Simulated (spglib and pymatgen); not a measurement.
## NaLiNiPO4F in P2₁/c

```cif
data_F4Li4Na4Ni4O16P4
_chemical_formula_sum 'Na4 Li4 Ni4 P4 O16 F4'
_space_group_name_H-M_alt 'P21/c'
_space_group_IT_number 14
_space_group_name_Hall '-P 2ybc'
_cell_length_a 6.84766
_cell_length_b 11.29737
_cell_length_c 5.07852
_cell_angle_alpha 90.000
_cell_angle_beta 90.261
_cell_angle_gamma 90.000
loop_
_atom_site_label
_atom_site_type_symbol
_atom_site_symmetry_multiplicity
_atom_site_Wyckoff_symbol
_atom_site_fract_x
_atom_site_fract_y
_atom_site_fract_z
_atom_site_occupancy
Na1 Na 4 e 0.49030 0.33490 0.24820 1
Li1 Li 4 e 0.25510 0.08160 0.23400 1
Ni1 Ni 4 e 0.01970 0.32790 0.26580 1
P1 P 4 e 0.24350 0.58180 0.22560 1
O1 O 4 e 0.54440 0.12420 0.23740 1
O2 O 4 e 0.10230 0.67100 0.36330 1
O3 O 4 e 0.80530 0.42620 0.07530 1
O4 O 4 e 0.21630 0.45860 0.35660 1
F1 F 4 e 0.21040 0.21340 0.46500 1
```

Question: How many optical modes are there at Γ, of which symmetry, and which show in IR and Raman spectra?

Answer: Point group 2/m, 36 atoms in the primitive cell, 108 modes. Γ = 27Ag + 27Bg + 27Au + 27Bu. Acoustic: Au + 2Bu. IR active: 26Au + 25Bu. Raman active: 27Ag + 27Bg. Silent: none. (Labels as in phonopy's character tables, standard setting.)

Structure: Materials Project mp-1200250, relaxed with DFT. Analysis: spglib and pymatgen, 0.01 Å.
